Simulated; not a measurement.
Si, cell Si64, first heated far above this temperature, then brought to it [in the run: it was liquid; mean temperature 1801 K (target 1820 K); density 2.50 g/cm³; mean pressure 0.6 GPa against a target of 0; one k-point, which a denser mesh shifts by 0.1 GPa in pressure and 0.11 eV/Å in forces]. 

Problem. Sketch as numbers the mass-weighted velocity spectrum (vibrational or phonon density of states, unit area over THz) that r2SCAN gives.

Solution. 
```json
[
 {"f (THz)": "0.4", "total": "0.14"},
 {"f (THz)": "1.3", "total": "0.13"},
 {"f (THz)": "2.3", "total": "0.099"},
 {"f (THz)": "3.3", "total": "0.080"},
 {"f (THz)": "4.2", "total": "0.069"},
 {"f (THz)": "5.2", "total": "0.069"},
 {"f (THz)": "6.2", "total": "0.067"},
 {"f (THz)": "7.2", "total": "0.067"},
 {"f (THz)": "8.1", "total": "0.066"},
 {"f (THz)": "9.1", "total": "0.058"},
 {"f (THz)": "10.1", "total": "0.050"},
 {"f (THz)": "11.0", "total": "0.042"},
 {"f (THz)": "12.0", "total": "0.029"},
 {"f (THz)": "13.0", "total": "0.022"},
 {"f (THz)": "14.0", "total": "0.014"},
 {"f (THz)": "14.9", "total": "0.010"},
 {"f (THz)": "15.9", "total": "0.008"},
 {"f (THz)": "16.9", "total": "0.006"},
 {"f (THz)": "17.8", "total": "0.005"},
 {"f (THz)": "18.8", "total": "0.003"},
 {"f (THz)": "19.8", "total": "0.002"},
 {"f (THz)": "20.8", "total": "0.002"},
 {"f (THz)": "21.7", "total": "0.001"},
 {"f (THz)": "22.7", "total": "0.001"},
 {"f (THz)": "23.7", "total": "0.001"}
]
```
Each row is the mean over a bin 1.0 THz wide; the run resolves 0.6 THz.
